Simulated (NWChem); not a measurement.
Species: CH$_{6}$O$_{2}$Si$_{2}$; SMILES [SiH3]C1O[SiH2]O1

```xyz
11

Si    -0.2289    -1.9699     0.0000
C      0.6807    -0.2825     0.0000
O      0.2690     0.5321    -1.1082
Si    -0.3005     1.6753     0.0000
O      0.2690     0.5321     1.1082
H     -1.6954    -1.6930     0.0000
H      0.1479    -2.7455     1.2190
H      0.1479    -2.7455    -1.2190
H      1.7834    -0.3897     0.0000
H      0.4115     2.9830     0.0000
H     -1.7719     1.8958     0.0000
```
Atoms are numbered in this order, from 1.

Program: NWChem. Geometry: optimised at PBE0/def2-SVP. Total energies compare along this basis series because the functional is fixed.

```
level                     basis functions  energy (Ha)  highest occupied level (eV)  orbital gap (eV)  dipole (D)
------------------------  ---------------  -----------  ---------------------------  ----------------  ----------
Hartree-Fock/pcseg-1                  108    -768.8698                       -10.93             13.46        0.84
Hartree-Fock/aug-pcseg-1              177    -768.8958                       -10.83             11.66        0.86
Hartree-Fock/pcseg-2                  242    -769.0751                       -10.83             13.02        0.87
Hartree-Fock/STO-3G                    39    -759.8101                            …                 …           …
Hartree-Fock/def2-SVP                 108    -768.6399                       -10.88             14.01        0.84
```

Question: Complete the blanks.

Answer: 
- Hartree-Fock/STO-3G, highest occupied level (eV): -7.46
- Hartree-Fock/STO-3G, orbital gap (eV): 17.62
- Hartree-Fock/STO-3G, dipole (D): 1.16
